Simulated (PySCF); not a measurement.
Gas-phase reaction: 2 InF3 + I2 ⇌ 2 InI + 6 F

Method: PySCF energies plus ideal-gas RRHO corrections (1 bar). † marks an energy on the PBE0/def2-TZVP geometry and frequencies. MP2 freezes the core. Open shells (unrestricted): F (multiplicity 2); the rest are closed-shell singlets. Spin-orbit splitting is ignored; it lowers the true energy and changes the entropy of F. I, In: scalar-relativistic def2 core potential, no spin-orbit coupling. MP2 isn't extrapolated to the basis-set limit.

MP2/def2-TZVPP† gives ΔH°(298 K) = 1977 kJ.

**Question.** What do M06-2X/def2-TZVP†, MP2/def2-SVP†, ωB97M-V/def2-TZVP† give?

**Answer.** M06-2X/def2-TZVP†: 1900 kJ; MP2/def2-SVP†: 1904 kJ; ωB97M-V/def2-TZVP†: 1905 kJ. For scale, ΔH°(298 K) is 1977 kJ at this level, 1905 kJ at ωB97M-V/def2-TZVP†, and runs from 1085 to 2372 kJ over the 18 levels computed.
